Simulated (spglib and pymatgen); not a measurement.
## Fe(NiSe2)2: a form to analyse

Space group C2/m (No. 12); a = 12.120 Å, b = 3.582 Å, c = 6.206 Å, α = 90.00°, β = 119.56°, γ = 90.00°

| atom | site | symmetry | x | y | z |
|---|---|---|---|---|---|
| Fe | 2a | 2/m | 0.0000 | 0.0000 | 0.0000 |
| Ni | 4i | m | 0.2605 | 0.0000 | 0.2884 |
| Se | 4i | m | 0.3645 | 0.0000 | 0.0235 |
| Se | 4i | m | 0.1148 | 0.0000 | 0.4499 |

Q: Which lines does a powder of this crystal give with Cu Kα radiation (λ = 1.54184 Å)?

A: Simulated powder pattern, Cu Kα, λ = 1.54184 Å (kinematic, ideal powder, no thermal factors, no anomalous dispersion; the 30 strongest lines at most, above 1 %, up to 2θ = 90°):

| 2θ (°) | I/Imax (%) | hkl |
|---|---|---|
| 16.73 | 9.1 | (-2 0 1) |
| 16.82 | 12 | (200) |
| 26.27 | 7.3 | (110) |
| 33.19 | 23 | (002) |
| 33.35 | 100 | (111) |
| 33.68 | 34 | (-3 1 1) |
| 33.84 | 54 | (-4 0 2) |
| 34.02 | 6.4 | (400) |
| 35.79 | 12 | (310) |
| 39.50 | 5.5 | (-3 1 2) |
| 44.63 | 18 | (202) |
| 44.89 | 44 | (311) |
| 45.39 | 46 | (-5 1 1) |
| 45.64 | 20 | (-6 0 2) |
| 46.19 | 7.9 | (112) |
| 50.99 | 96 | (-3 1 3)+(020) |
| 59.94 | 7.1 | (402) |
| 60.25 | 6.3 | (511) |
| 60.87 | 16 | (-7 1 1) |
| 62.00 | 5.7 | (-2 0 4) |
| 62.20 | 7.4 | (022) |
| 62.60 | 17 | (-4 2 2) |
| 63.22 | 5.1 | (601) |
| 70.05 | 8.6 | (222) |
| 70.81 | 10.0 | (-6 2 2) |
| 71.19 | 6.1 | (-8 0 4) |
| 71.61 | 9.2 | (800) |
| 82.51 | 7.7 | (422)+(-9 1 4) |
| 84.59 | 6.7 | (131) |
| 85.13 | 6.7 | (-7 1 5) |

Coordinates from mp-1025359 of the Materials Project (computed, not measured). By spglib and pymatgen, symprec 0.01 Å.
